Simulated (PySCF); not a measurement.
Gas-phase reaction: SiH4 + 4 SiCl → 4 SiHCl + Si

Energies from PySCF, thermal terms from the rigid-rotor harmonic-oscillator model, ideal gas at 1 bar. † marks an energy on the PBE0/def2-TZVP geometry and frequencies; other levels use their own. CCSD(T) freezes the core. 6-31G* has spherical d functions here. Open shells (unrestricted): SiCl (multiplicity 2, electronic degeneracy 4), Si (multiplicity 3, electronic degeneracy 9); the rest are closed-shell singlets. Spin-orbit splitting is ignored; it lowers the true energy and changes the entropy of SiCl, Si. B3LYP is the form with VWN-RPA correlation. SiHCl: computed as isolated molecules; such fragments, hydroxides, amides, oligomers or adducts are transient or little studied in the gas. CCSD(T) isn't extrapolated to the basis-set limit; its ΔH°(298 K) is 60.2 kJ in def2-SVP and 58.2 kJ in def2-TZVPP. The harmonic model lacks anharmonicity and excited electronic states, which grow with temperature; levels with a mode under 35 cm⁻¹ are left out.

```
level                ΔE electronic, kJ  ΔH°(298 K), kJ  ΔS°(298 K), J/K  ΔG°(800 K), kJ
-------------------  -----------------  --------------  ---------------  --------------
B3LYP/6-31G*                       100              88               15              75
CCSD(T)/def2-TZVPP†                 71              58               15              45
HF/6-31G*                          128             116               14             104
M06-2X/def2-TZVP†                   78              66               15              52
PBE0/def2-SVP†                     109              97               15              84
PBE0/def2-TZVP                     109              96               15              83
```
ΔH° is lowest at CCSD(T)/def2-TZVPP† and highest at HF/6-31G*. No reference value is set beside these.
